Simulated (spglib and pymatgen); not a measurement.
LiBeB in P2₁/m

```cif
data_B2Be2Li2
_chemical_formula_sum 'Li2 Be2 B2'
_space_group_name_H-M_alt 'P21/m'
_space_group_IT_number 11
_space_group_name_Hall '-P 2yb'
_cell_length_a 3.70384
_cell_length_b 2.99867
_cell_length_c 5.74523
_cell_angle_alpha 90.000
_cell_angle_beta 98.566
_cell_angle_gamma 90.000
loop_
_space_group_symop_operation_xyz
  'x, y, z'
  '-x, -y, -z'
  '-x, y+1/2, -z'
  'x, -y+1/2, z'
loop_
_atom_site_label
_atom_site_type_symbol
_atom_site_symmetry_multiplicity
_atom_site_Wyckoff_symbol
_atom_site_fract_x
_atom_site_fract_y
_atom_site_fract_z
_atom_site_occupancy
Li1 Li 2 e 0.22003 0.25000 0.33550 1
Be1 Be 2 e 0.35212 0.25000 0.88901 1
B1 B 2 e 0.11758 0.75000 0.02667 1
```

### Question
How many optical modes are there at Γ, of which symmetry, and which show in IR and Raman spectra?

### Answer
Point group 2/m, 6 atoms in the primitive cell, 18 modes. Γ = 6Ag + 3Bg + 3Au + 6Bu. Acoustic: Au + 2Bu. IR active: 2Au + 4Bu. Raman active: 6Ag + 3Bg. Silent: none. (Labels as in phonopy's character tables, standard setting.)

Structure: Materials Project mp-1018783, relaxed with DFT. Worked out with spglib and pymatgen to 0.01 Å.
